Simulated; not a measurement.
composition Al13Cu3, cell Al52Cu12, held well above this temperature first, held near 10 GPa [in the run: it was liquid; mean temperature 1068 K (target 1020 K)]; MD at a mean temperature of 1068 K and a mean pressure of 10.8 GPa, 6.0 ps sampled (in preparation the cell's shape was held), k-points: one point, (1/4, 1/4, 1/4), no spin polarisation or spin-orbit coupling.

Prepared by CHGNet MD, then a few hundred DFT steps. The atoms began on random sites, so units and networks may differ from a laboratory melt's. Atoms moved only 3.3 Å² (mean square) in the hot stage, so mixing may be incomplete. The cell wasn't fully relaxed to the target pressure: the run's mean is 10.8 GPa. On the run's last frame a denser k-mesh moved the forces by 0.081 eV/Å rms, the static pressure by 0.05 GPa and the free energy by 16 meV/atom, which is about how far such values are converged. Warnings of the run: stress scf threshold loose, symmetry auto disabled.

### Question
What Al-Al-Al angle; Al-Al-Cu angle; coordination of Cu (bonds up to Al-Cu 3.42, Cu-Cu 3.26 Å); first peak of g(Cu-Cu) does PBE give?

### Answer

* **Al-Al-Al angle**: mean 96°, spread 34°, most frequent near 56°
* **Al-Al-Cu angle**: mean 94°, spread 35°, most frequent near 52°
* **coordination of Cu (bonds up to Al-Cu 3.42, Cu-Cu 3.26 Å)**: 10.6 (10-fold 39 %, 11-fold 31 %, 12-fold 15 %)
* **first peak of g(Cu-Cu)**: 2.50 Å, height 1.7
